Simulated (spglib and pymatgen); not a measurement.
Film: AlFe3, Fm-3m (No. 225), a = b = c = 5.7743 Å, α = β = γ = 90.00°.

Substrate: CaF2, Fm-3m (No. 225), a = b = c = 5.5160 Å, α = β = γ = 90.00°; face (110).

Question: Find a small coincidence cell for low-index faces of AlFe3 on CaF2 (110), and its misfit.

Answer: One answer among several that fit: lattice matching after Zur and McGill, cells up to 250 Å², about 3 % in length and 1 % in angle, strain as put on the film; geometry alone, chemistry at the interface ignored.

```tsv
film face	film meshes	substrate meshes	area (Å²)	side 1 (Å)	side 2 (Å)	angle (°)	strain 1 (%)	strain 2 (%)
(001)	none	–	–	–	–	–	–	–
(110)	8	9	193.6	11.70	16.55	90.0	+1.3	+1.3
(111)	none	–	–	–	–	–	–	–
(211)	none	–	–	–	–	–	–	–
```

CaF2: Coordinates from mp-2741 of the Materials Project (computed, not measured).

The structure is the DFT-relaxed one (GGA, GGA+U or r2SCAN) of Materials Project entry mp-2018. By spglib and pymatgen, symprec 0.01 Å.
